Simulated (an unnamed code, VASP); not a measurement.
# NiTeS in two plane-wave programs, part 2 of 2

Wanted: the spread between two codes on one cell, functional and k mesh. Of the first pair: The structure shown is the start of the unnamed-code relaxation below; VASP solves that cell, so the two are compared at the walk's first step.

VASP 6.6.1 and the unnamed code.

So far: The starting structure; the unnamed code: relaxation, PBE.

## 3. VASP: single point, PBE, start cell, pair 1

Level of this step: PBE, zero-moment start; plane waves and PAW (Te, Ni, S) (VASP).

The same cell, functional, mesh and smearing now go to VASP, with its own data sets.

Lines of VASP's logs that name or quote its potential files are left out.

Contents of INCAR:

```
SYSTEM = NiTeS
PREC = Accurate
ENCUT = 520
EDIFF = 1E-06
NELM = 200
ISMEAR = -1
SIGMA = 0.05
LREAL = .FALSE.
ALGO = Normal
GGA = PE
NBANDS = 18
ISPIN = 2
MAGMOM = 0 -0 0
LASPH = .TRUE.
LMAXMIX = 4
LORBIT = 11
LWAVE = .FALSE.
LCHARG = .FALSE.
ISIF = 2
LDIPOL = .TRUE.
IDIPOL = 3
DIPOL = 0.5 0.5 0.324
LVHAR = .TRUE.
GGA_COMPAT = .FALSE.
NELMDL = -8
```

Contents of POSCAR:

```
NiTeS
1.0
    3.5879730000      0.0000000000      0.0000000000
   -1.7939860000      3.1072750000      0.0000000000
    0.0000000000      0.0000000000     28.6602470000
Te Ni S
1 1 1
Direct
    0.6666664272      0.3333332261      0.2806854386
    0.3333332941      0.6666667739      0.3264309271
    0.0000000000      0.0000000000      0.3654761594
```

Contents of KPOINTS:

```
Automatic mesh
0
Gamma
7 7 1
0 0 0
```

PAW data sets: Te, Ni and S (PBE family, release 64).

The run is started by

```bash
> mpirun -np 1 vasp_std
```

Numbers of over 12 decimals in the logs are rounded to 6 here.

The log of the run:

```text
[banner, memory and clock lines left out]
running    1 mpi-ranks, on    1 nodes
 distrk:  each k-point on    1 cores,    1 groups
 distr:  one band on    1 cores,    1 groups

 POSCAR found type information on POSCAR TeNiS
 POSCAR found :  3 types and       3 ions
 LDA part: xc-table for (Slater+PW92), standard interpolation
 POSCAR, INCAR and KPOINTS ok, starting setup
 FFT: planning ... GRIDC
 FFT: planning ... GRID_SOFT
 FFT: planning ... GRID
 WAVECAR not read
 entering main loop
       N       E                     dE             d eps       ncg     rms          rms(c)
DAV:   1     0.147084203946E+03    0.14708E+03   -0.70682E+03   576   0.871E+02
DAV:   2     0.411653020587E+01   -0.14297E+03   -0.13556E+03   748   0.201E+02
DAV:   3    -0.145112368517E+02   -0.18628E+02   -0.18135E+02   752   0.732E+01
DAV:   4    -0.151400946696E+02   -0.62886E+00   -0.62780E+00   792   0.157E+01
DAV:   5    -0.151536080793E+02   -0.13513E-01   -0.13512E-01   928   0.213E+00
DAV:   6    -0.151537265089E+02   -0.11843E-03   -0.11843E-03   856   0.159E-01
DAV:   7    -0.151537294297E+02   -0.29208E-05   -0.29207E-05   936   0.262E-02
DAV:   8    -0.151537294626E+02   -0.32907E-07   -0.32930E-07   716   0.261E-03    0.165E+01
DAV:   9    -0.211178449822E+02   -0.59641E+01   -0.55917E+01   620   0.150E+02    0.299E+01
DAV:  10    -0.147527905141E+02    0.63651E+01   -0.87369E+00   754   0.605E+01    0.130E+01
DAV:  11    -0.133693786153E+02    0.13834E+01   -0.97854E+00   840   0.707E+01    0.737E+00
DAV:  12    -0.130599607982E+02    0.30942E+00   -0.25583E+00   764   0.264E+01    0.218E+00
DAV:  13    -0.130705229473E+02   -0.10562E-01   -0.15704E-01   720   0.261E+00    0.157E+00
DAV:  14    -0.130655045786E+02    0.50184E-02   -0.36243E-02   678   0.266E+00    0.936E-01
[...]
DAV:  23    -0.130624049990E+02   -0.32150E-04   -0.27557E-06   560   0.103E-02    0.457E-03
DAV:  24    -0.130624189750E+02   -0.13976E-04   -0.95265E-07   550   0.811E-03    0.233E-03
DAV:  25    -0.130624277357E+02   -0.87606E-05   -0.27658E-07   588   0.230E-03    0.831E-04
DAV:  26    -0.130624328488E+02   -0.51131E-05   -0.10385E-07   562   0.119E-03    0.843E-04
DAV:  27    -0.130624352908E+02   -0.24420E-05   -0.18973E-08   608   0.928E-04    0.739E-04
DAV:  28    -0.130624385643E+02   -0.32735E-05   -0.51927E-08   544   0.945E-04    0.335E-04
DAV:  29    -0.130624397983E+02   -0.12341E-05   -0.51369E-08   576   0.736E-04    0.369E-04
DAV:  30    -0.130624404350E+02   -0.63664E-06   -0.76947E-09   586   0.872E-04
   1 F= -.13062440E+02 E0= -.13058534E+02  d E =-.781207E-02  mag=     0.0000
```

Parts of OUTCAR (step 3):

```text
ion  position               nearest neighbor table
   1  0.667  0.333  0.281-   2 2.45   2 2.45   2 2.45   3 3.19   3 3.19   3 3.19
   2  0.333  0.667  0.326-   3 2.35   3 2.35   3 2.35   1 2.45   1 2.45   1 2.45
   3  0.000  0.000  0.365-   2 2.35   2 2.35   2 2.35   1 3.19   1 3.19   1 3.19

  LATTYP: Found a hexagonal cell.
 ALAT       =     3.5879730000
 C/A-ratio  =     7.9878658507

 Subroutine GETGRP returns: Found  6 space group operations
 (whereof  6 operations were pure point group operations)

The static configuration has the point symmetry C_3v.

 Found      8 irreducible k-points:

   k-points           NKPTS =      8   k-points in BZ     NKDIM =      8   number of bands    NBANDS=     18

   dimension x,y,z NGX =    28 NGY =   28 NGZ =  216
   dimension x,y,z NGXF=    56 NGYF=   56 NGZF=  432

   ENCUT  =  520.0 eV  38.22 Ry    6.18 a.u.   6.67  6.67 53.29*2*pi/ulx,y,z

   NELECT =      22.0000    total number of electrons

 k-points in reciprocal lattice and weights: Automatic mesh
   0.00000000  0.00000000  0.00000000       0.020
   0.14285714  0.00000000  0.00000000       0.122
   0.28571429 -0.00000000  0.00000000       0.122
   0.42857143  0.00000000  0.00000000       0.122
   0.14285714  0.14285714  0.00000000       0.122
   0.28571429  0.14285714  0.00000000       0.245
   0.42857143  0.14285714  0.00000000       0.122
   0.28571429  0.28571429  0.00000000       0.122

 dipolmoment           0.000000      0.000000      0.086134 electrons x Angstroem

 average (electrostatic) potential at core
       1 -97.8554       2 -94.9024       3 -94.4724

 E-fermi :  -2.8038

 spin component 1
 k-point     1 :       0.0000    0.0000    0.0000
  band No.  band energies     occupation
    ...
      7      -5.3108      1.00000
      8      -4.5413      1.00000
      9      -3.3956      0.99999
     10      -2.8528      0.72710
     11      -2.8528      0.72709
     12      -0.8808      0.00000
     13      -0.8808      0.00000
     14       0.8950      0.00000
     15       1.7753      0.00000
     16       2.2576      0.00000
    ...

 k-point     2 :       0.1429    0.0000    0.0000
  band No.  band energies     occupation
    ...
      7      -5.4171      1.00000
      8      -4.6756      1.00000
      9      -3.7145      1.00000
     10      -3.2018      0.99965
     11      -3.1071      0.99769
     12      -1.9847      0.00000
     13      -1.0412      0.00000
     14       1.2547      0.00000
     15       2.1272      0.00000
     16       2.6844      0.00000
    ...

 k-point     3 :       0.2857   -0.0000    0.0000
  band No.  band energies     occupation
    ...
      7      -5.5874      1.00000
      8      -4.9820      1.00000
      9      -4.4516      1.00000
     10      -4.0097      1.00000
     11      -3.5578      1.00000
     12      -2.3368      0.00009
     13      -1.2160      0.00000
     14       1.7539      0.00000
     15       2.1540      0.00000
     16       3.0312      0.00000
    ...

 k-point     4 :       0.4286    0.0000    0.0000
  band No.  band energies     occupation
    ...
      7      -5.4919      1.00000
      8      -5.1274      1.00000
      9      -4.9225      1.00000
     10      -4.8049      1.00000
     11      -4.3081      1.00000
     12      -1.8742      0.00000
     13      -1.2860      0.00000
     14       1.0988      0.00000
     15       2.7676      0.00000
     16       3.5065      0.00000
    ...

 k-point     5 :       0.1429    0.1429    0.0000
  band No.  band energies     occupation
    ...
      7      -5.7472      1.00000
      8      -4.9376      1.00000
      9      -4.2268      1.00000
     10      -4.0208      1.00000
     11      -3.0130      0.98498
     12      -2.1906      0.00000
     13      -1.8135      0.00000
     14       1.8210      0.00000
     15       2.7524      0.00000
     16       3.2030      0.00000
    ...

 k-point     6 :       0.2857    0.1429    0.0000
  band No.  band energies     occupation
    ...
      7      -5.9164      1.00000
      8      -5.0327      1.00000
      9      -4.8359      1.00000
     10      -4.6257      1.00000
     11      -3.7825      1.00000
     12      -2.2904      0.00003
     13      -1.7104      0.00000
     14       2.1592      0.00000
     15       3.0482      0.00000
     16       3.8882      0.00000
    ...

  Total        0.9799861      0.9799857      0.9501901      0.0000002      0.0000000      0.0000000
  in kB        4.9138481      4.9138457      4.7644449      0.0000008      0.0000000      0.0000000
  external PRESSURE =       4.8640462 kB  Pullay stress =       0.0000000 kB

  energy-cutoff  :      520.00
  volume of cell :      319.53
      direct lattice vectors                 reciprocal lattice vectors
     3.587973000  0.000000000  0.000000000     0.278708898  0.160912652  0.000000000
    -1.793986000  3.107275000  0.000000000     0.000000000  0.321825394  0.000000000
     0.000000000  0.000000000 28.660247000     0.000000000  0.000000000  0.034891535

 POSITION                                       TOTAL-FORCE (eV/Angst)
 -----------------------------------------------------------------------------------
      1.79399      1.03576      8.04451         0.000000     -0.000000     -0.871506
      0.00000      2.07152      9.35559        -0.000000      0.000000      1.036655
      0.00000      0.00000     10.47464        -0.000000      0.000000     -0.165149
 -----------------------------------------------------------------------------------
    total drift:                                0.000169      0.000042      0.000278

  FREE ENERGIE OF THE ION-ELECTRON SYSTEM (eV)
  ---------------------------------------------------
  free  energy   TOTEN  =       -13.0624404350 eV

  energy  without entropy=      -13.0546283604  energy(sigma->0) =      -13.05853440

 vacuum level on the upper side and lower side of the slab         2.960         1.562

 total charge
# of ion       s       p       d       tot
------------------------------------------
    1        1.396   1.923   0.069   3.387
    2        0.466   0.602   8.351   9.419
    3        1.367   2.244   0.000   3.611
--------------------------------------------------
tot          3.229   4.769   8.420  16.418

 magnetization (x)
# of ion       s       p       d       tot
------------------------------------------
    1       -0.000   0.000   0.000   0.000
    2        0.000   0.000   0.000   0.000
    3        0.000  -0.000   0.000  -0.000
--------------------------------------------------
tot          0.000  -0.000   0.000   0.000

[... 4 further parts left out ...]
```

This run allows spin, but its moments start at zero, where symmetry between the spins tends to hold them, although Ni can carry a moment.

## 4. Comparison

Known differences besides the potentials themselves: the unnamed code cuts the interaction across the vacuum, VASP repeats the sheet with a dipole correction (LDIPOL); the data sets hold 40 valence electrons in the unnamed code (on its default PAW (the set named soft_2) files) and 22 in VASP; the cutoff is 420 eV in the unnamed code and 520 eV in VASP. Total energies have different zeros and are not compared.

Forces (eV/Å; atoms numbered as in POSCAR):

```
atom       unnamed x, y, z          VASP x, y, z
 Te1  0.000, 0.000, -0.886  0.000, 0.000, -0.872
 Ni2   0.000, 0.000, 1.027   0.000, 0.000, 1.037
  S3  0.000, 0.000, -0.141  0.000, 0.000, -0.165
```

The forces differ by 9.8 meV/Å r.m.s., which is 2.2 % of the r.m.s. force of 0.455 eV/Å (both taken over all components). Moments aren't recorded for both runs of this pair, so they may hold unlike magnetic states. Where the cell holds vacuum, a pressure given here is an average over it and none of the material.

## 5. The unnamed code: relaxation, PBE

This run makes the geometry at which the two programs are then compared.

The structure compared here is the end of the unnamed-code relaxation.

This is the run of step 2 again, met here at its other cell.

## 6. VASP: single point, PBE, relaxed cell, pair 2

The same cell, functional, mesh and smearing now go to VASP, with its own data sets.

INCAR is that of step 3.

Contents of POSCAR:

```
NiTeS
1.0
    3.5147304703     -0.0000000028      0.0000000000
   -1.7573652327      3.0438458762      0.0000000000
    0.0000000000      0.0000000000     28.6602467398
Te Ni S
1 1 1
Direct
    0.6666666667      0.3333333333      0.2756511905
    0.3333333333      0.6666666667      0.3295735380
    0.0000000000      0.0000000000      0.3673678199
```

KPOINTS is that of step 3.

The run is started by

```bash
> mpirun -np 1 vasp_std
```

The log of the run:

```text
[... set-up lines as in an earlier step ...]
 entering main loop
       N       E                     dE             d eps       ncg     rms          rms(c)
DAV:   1     0.146074846766E+03    0.14607E+03   -0.72112E+03   576   0.881E+02
DAV:   2     0.348165329252E+01   -0.14259E+03   -0.13645E+03   732   0.200E+02
DAV:   3    -0.146170072962E+02   -0.18099E+02   -0.17728E+02   728   0.722E+01
DAV:   4    -0.152606537976E+02   -0.64365E+00   -0.63070E+00   780   0.164E+01
[...]
DAV:  28    -0.131351786449E+02   -0.13142E-05   -0.11920E-08   604   0.812E-04    0.914E-04
DAV:  29    -0.131351809611E+02   -0.23162E-05   -0.38360E-08   548   0.873E-04    0.669E-04
DAV:  30    -0.131351815252E+02   -0.56413E-06   -0.19371E-08   588   0.485E-04
   1 F= -.13135182E+02 E0= -.13128677E+02  d E =-.130095E-01  mag=    -0.0000
```

OUTCAR, selected parts (step 6):

```text
  Total       -0.0509569     -0.0509569     -0.0214014     -0.0000000      0.0000000      0.0000000
  in kB       -0.2662679     -0.2662679     -0.1118299     -0.0000000      0.0000000      0.0000000
  external PRESSURE =      -0.2147886 kB  Pullay stress =       0.0000000 kB

 POSITION                                       TOTAL-FORCE (eV/Angst)
 -----------------------------------------------------------------------------------
      1.75737      1.01462      7.90023        -0.000000     -0.000000     -0.000951
      0.00000      2.02923      9.44566         0.000000      0.000000      0.014999
      0.00000      0.00000     10.52885        -0.000000     -0.000000     -0.014049
 -----------------------------------------------------------------------------------
    total drift:                               -0.000001      0.000001      0.000984

  FREE ENERGIE OF THE ION-ELECTRON SYSTEM (eV)
  ---------------------------------------------------
  free  energy   TOTEN  =       -13.1351815252 eV

  energy  without entropy=      -13.1221720183  energy(sigma->0) =      -13.12867677

 magnetization (x)
# of ion       s       p       d       tot
------------------------------------------
    1       -0.000   0.000   0.000   0.000
    2       -0.000   0.000  -0.000  -0.000
    3       -0.000   0.000   0.000   0.000
--------------------------------------------------
tot         -0.000   0.000  -0.000   0.000

[... 1 part as in an earlier step ...]

[... 2 further parts left out ...]
[key lines of the parts left out:]
E-fermi :  -2.7524
```

## 7. Comparison

What differs besides the data sets and the points named for the pairs above, as far as they apply: the data sets hold 40 valence electrons in the unnamed code (on its default PAW (the set named soft_2) files) and 22 in VASP. Total energies have different zeros and are not compared.

The largest component of a force difference here is 16 meV/Å. Where the cell holds vacuum, a pressure given here is an average over it and none of the material.

## 8. Results

* r.m.s. force difference (single point, PBE, start cell, pair 1): 2.2 % of the r.m.s. force
* r.m.s. force difference (single point, PBE, relaxed cell, pair 2): 7.4 meV/Å

**Reading.** The r.m.s. force difference is 2.2 % of the r.m.s. force (single point, PBE, start cell, pair 1), within the 3 % picked in this series as the mark of a large difference. The data sets hold unlike numbers of valence electrons (40 in the unnamed code and 22 in VASP), so part of the differences may come from the potentials. How closely two codes agree says nothing of how well the functional describes the real material.

[Lines on the potential files, build, host, timing and source positions are cut from VASP's logs without a mark.]

[Logs are printed without paths, hosts, clocks, repeated set-up lines and the standing remarks that a program may print on its own settings, such as how far it seeks lower states.]

[Hosts, paths, dates, database ids (printed as entryN), source tags and the programs' standing remarks are cut or masked in the printed files.]

[VASP runs that did not converge can be left out without a line of their own.]
